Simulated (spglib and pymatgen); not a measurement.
**Y$_{3}$GaC in Pm-3m**

```cif
data_CGaY3
_chemical_formula_sum 'Y3 Ga1 C1'
_space_group_name_H-M_alt 'Pm-3m'
_space_group_IT_number 221
_space_group_name_Hall '-P 4 2 3'
_cell_length_a 4.85429
_cell_length_b 4.85429
_cell_length_c 4.85429
_cell_angle_alpha 90.000
_cell_angle_beta 90.000
_cell_angle_gamma 90.000
loop_
_atom_site_label
_atom_site_type_symbol
_atom_site_symmetry_multiplicity
_atom_site_Wyckoff_symbol
_atom_site_fract_x
_atom_site_fract_y
_atom_site_fract_z
_atom_site_occupancy
Y1 Y 3 c 0.00000 0.50000 0.50000 1
Ga1 Ga 1 a 0.00000 0.00000 0.00000 1
C1 C 1 b 0.50000 0.50000 0.50000 1
```

Problem. Decompose the zone-centre vibrations into irreducible representations and say which are IR or Raman active.

Solution. Point group m-3m, 5 atoms in the primitive cell, 15 modes. Γ = 4T1u + T2u. Acoustic: T1u. IR active: 3T1u. Raman active: none. Silent: T2u. (Labels as in phonopy's character tables, standard setting.)

Structure: Materials Project mp-10601, relaxed with DFT. By spglib and pymatgen, symprec 0.01 Å.
